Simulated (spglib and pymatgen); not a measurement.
Simulated powder pattern, Cu Kα1, λ = 1.54056 Å (kinematic, ideal powder, no thermal factors, no anomalous dispersion; the 14 strongest lines at most, above 1 %, up to 2θ = 90°):

| 2θ (°) | I/Imax (%) |
|---|---|
| 17.00 | 19 |
| 27.93 | 100 |
| 32.88 | 8.6 |
| 34.39 | 20 |
| 39.92 | 50 |
| 49.42 | 42 |
| 52.64 | 3.8 |
| 57.73 | 31 |
| 60.64 | 3.7 |
| 65.32 | 18 |
| 68.95 | 5.5 |
| 72.48 | 9.7 |
| 79.37 | 21 |
| 86.10 | 4.5 |

Task: Which structure gives this pattern?
A) Rb2NaScF6, Fm-3m (No. 225), a = b = c = 8.7491 Å, α = β = γ = 90.00°
B) Rb2NaYF6, Fm-3m (No. 225), a = b = c = 9.0268 Å, α = β = γ = 90.00°
C) Rb2NaRhF6, Fm-3m (No. 225), a = b = c = 8.6652 Å, α = β = γ = 90.00°
D) K2NaYF6, Fm-3m (No. 225), a = b = c = 8.9166 Å, α = β = γ = 90.00°

Result: B, Rb2NaYF6, Fm-3m (No. 225), a = b = c = 9.0268 Å, α = β = γ = 90.00°

Other candidates: Rb2NaScF6, DFT-relaxed, Materials Project mp-1113669; Rb2NaRhF6, DFT-relaxed, Materials Project mp-14038; K2NaYF6, DFT-relaxed, Materials Project mp-13799.

Coordinates from mp-13926 of the Materials Project (computed, not measured). Worked out with spglib and pymatgen to 0.01 Å.
